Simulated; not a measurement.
Subject: the strain energy of GaP, cell A over cell B. The value is E(A) − E(B), in meV per atom.

A: GaP (wurtzite, P6₃mc), 4 atoms in the cell, strained: lattice held at the given values; this is a cell whose start was taken from, or built on, an entry of a structure database, and that this text hasn't matched to a measured one, k-point mesh 9×9×5 on the run's own vectors.
```yaml
crystal:
  lattice:
    - [3.68805, 0.00000, 0.00000]
    - [-1.84403, 3.19395, 0.00000]
    - [0.00000, 0.00000, 6.45959]
  atoms:
    - { symbol: Ga, position: [0.66667, 0.33333, 0.50480] }
    - { symbol: Ga, position: [0.33333, 0.66667, 0.00480] }
    - { symbol: P, position: [0.66667, 0.33333, 0.86920] }
    - { symbol: P, position: [0.33333, 0.66667, 0.36920] }
```

B: GaP (wurtzite, P6₃mc), 4 atoms in the cell, strained: lattice held at the given values; this is a cell whose start was taken from, or built on, an entry of a structure database, and that this text hasn't matched to a measured one, k-point mesh 9×9×5 on the run's own vectors.
```
GaP
1.0
    3.84172     0.00000     0.00000
   -1.92086     3.32703     0.00000
    0.00000     0.00000     6.33293
Ga P
2 2
Direct
  0.66667   0.33333   0.50005
  0.33333   0.66667   0.00005
  0.66667   0.33333   0.87395
  0.33333   0.66667   0.37395
```

Computed with an electronic-structure code (plane waves, PAW), the program's default PAW set, cutoff 420 eV, 500 eV for r2SCAN. The structures are at rest with PBE, within the held lattices; other levels are single points on them. HSE06 runs on coarser k-point meshes, mended by the PBE difference between the two meshes. Neutral cells; Fermi-Dirac smearing of at most 0.05 eV in the solids, energies taken to zero width. The lattices are those relaxed with PBE or held as stated, so at other levels the solids can be strained, which adds to the spread. A dispersion term (D3(BJ), or D4 for r2SCAN) was computed beside these levels and is taken off wherever the name lacks it. The PAW files were made for PBE and serve at the other functionals too. Space groups of crystals are read within 0.01 Å. No zero-point or thermal terms.

Question: Give the value at the level HSE06.

Answer: 53 meV/atom for A less B, so GaP (wurtzite, P6₃mc) (B) lies lower.

Question: How does the value move with the functional?

Answer: 
| Level | value (meV/atom) | less HSE06 |
|---|---|---|
| PBE | 64 | 11 |
| r2SCAN | 47 | -6 |

The levels shown span 17 meV/atom, from r2SCAN (47) to PBE (64).

The program is a quantum-chemistry and plane-wave code.
